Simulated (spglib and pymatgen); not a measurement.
An unreduced description of a crystal follows.

```yaml
crystal:
  lattice:
    - [-4.01127, 6.94773, 4.30781]
    - [4.01127, 6.94773, 0.00000]
    - [0.00000, 0.00000, -4.30781]
  atoms:
    - { symbol: Bi, position: [0.53358, 0.57508, 0.47919] }
    - { symbol: Bi, position: [0.20025, 0.24175, 0.14586] }
    - { symbol: Lu, position: [0.25648, 0.51885, 0.70210] }
    - { symbol: Lu, position: [0.47734, 0.90842, 0.92296] }
    - { symbol: Lu, position: [0.63407, 0.14126, 0.57969] }
    - { symbol: Lu, position: [0.86691, 0.29799, 0.31253] }
    - { symbol: Lu, position: [0.09975, 0.90842, 0.04537] }
    - { symbol: Lu, position: [0.86691, 0.67558, 0.81253] }
    - { symbol: Mn, position: [0.86691, 0.90842, 0.31253] }
```

What is the symmetry of this crystal? Give space group, standard cell and sites.

Hexagonal, point group -6m2, Pearson symbol hP9; the primitive cell holds 9 atoms. Sites, in one of the equivalent choices of origin:

Space group P-62m (No. 189); a = b = 8.023 Å, c = 4.308 Å, α = β = 90.00°, γ = 120.00°

```csv
atom,site,symmetry,x,y,z
Lu,3g,m2m,0.7672,0.7672,0.5000
Lu,3f,m2m,0.0000,0.6104,0.0000
Mn,1a,-62m,0.0000,0.0000,0.0000
Bi,2d,-6..,0.3333,0.6667,0.5000
```

Structure: Materials Project mp-1206034, relaxed with DFT. Worked out with spglib and pymatgen to 0.01 Å.
